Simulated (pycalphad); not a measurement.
An equivalent pycalphad script:

```python
from pycalphad import Database, equilibrium, calculate, variables as v
import numpy as np
db = Database('COST507.tdb')
comps = ['AL', 'CU', 'VA']
phases = ['ALCU_DELTA', 'ALCU_EPSILON', 'ALCU_ETA', 'ALCU_PRIME', 'ALCU_THETA', 'ALCU_ZETA', 'BCC_A2', 'FCC_A1', 'GAMMA_D83', 'GAMMA_H', 'LIQUID']
eq = equilibrium(db, comps, phases, {v.X('CU'): 0.0008, v.T: np.arange(1100, 399, -20), v.P: 101325, v.N: 1}, output=['HM', 'SM'])
```

Source of the numbers: pycalphad with the COST 507 light-alloy database (1999); pressure 1 atm. The database dates from 1999; later assessments differ in places, in temperatures and in the compounds included. Phase fractions are per mole of atoms. Kinetics are ignored, which matters at the lower temperatures.

Results at three of the temperatures:

```
T = 780.00 K, P = 101325 Pa, N = 1 mol of atoms
G = -29137 J/mol, H = 13194 J/mol, S = 54.27 J/(mol K)  (SER reference)
chemical potentials (J/mol): Al -29086, Cu -92835
phase             fraction      x(Al)      x(Cu)
FCC_A1              1.0000     0.9992     0.0008
```

```
T = 460.00 K, P = 101325 Pa, N = 1 mol of atoms
G = -13999 J/mol, H = 4098 J/mol, S = 39.34 J/(mol K)  (SER reference)
chemical potentials (J/mol): Al -13962, Cu -60491
phase             fraction      x(Al)      x(Cu)
FCC_A1              0.9986     0.9997   0.000344
ALCU_THETA          0.0014     0.6671     0.3329
```

```
T = 440.00 K, P = 101325 Pa, N = 1 mol of atoms
G = -13224 J/mol, H = 3566 J/mol, S = 38.16 J/(mol K)  (SER reference)
chemical potentials (J/mol): Al -13187, Cu -59756
phase             fraction      x(Al)      x(Cu)
FCC_A1              0.9983     0.9998    0.00023
ALCU_THETA          0.0017     0.6669     0.3331
```

Changes of the phase set, refined by bisection:

| T (°C) | phases above | phases below |
|---|---|---|
| 659.9 | liquid | fcc + liquid |
| 655.2 | fcc + liquid | fcc |
| 234.8 | fcc | ALCU_THETA + fcc |

Database names, with the compositions (at.%) that they take in these runs: ALCU_THETA: Al 67 Cu 33. FCC_A1 is fcc.
